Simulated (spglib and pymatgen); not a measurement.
**MgPPd$_{5}$: one structure**

Space group P4/mmm (No. 123); a = 3.909 Å, b = 3.909 Å, c = 6.921 Å, α = 90.00°, β = 90.00°, γ = 90.00°

```csv
atom,site,symmetry,x,y,z
Mg,1c,4/mmm,0.5000,0.5000,0.0000
P,1b,4/mmm,0.0000,0.0000,0.5000
Pd,4i,2mm.,0.0000,0.5000,0.2963
Pd,1a,4/mmm,0.0000,0.0000,0.0000
```

Problem. Which reflections appear in the electron diffraction pattern down [111]?

Solution. one of each Friedel pair, out to 0.93 1/Å (kinematic intensities, thin crystal, no double diffraction; above 0.5 % of the strongest):

| hkl | g (1/Å) | d (Å) | I (%) |
|---|---|---|---|
| 1 -1 0 | 0.362 | 2.764 | 21 |
| 1 1 -2 | 0.463 | 2.160 | 100 |
| 2 0 -2 | 0.588 | 1.702 | 6.3 |
| 0 2 -2 | 0.588 | 1.702 | 6.3 |
| 2 -2 0 | 0.723 | 1.382 | 55 |
| 3 -1 -2 | 0.859 | 1.164 | 28 |
| 1 -3 2 | 0.859 | 1.164 | 28 |
| 2 2 -4 | 0.926 | 1.080 | 9.9 |

Coordinates from mp-1025261 of the Materials Project (computed, not measured). Worked out with spglib and pymatgen to 0.01 Å.
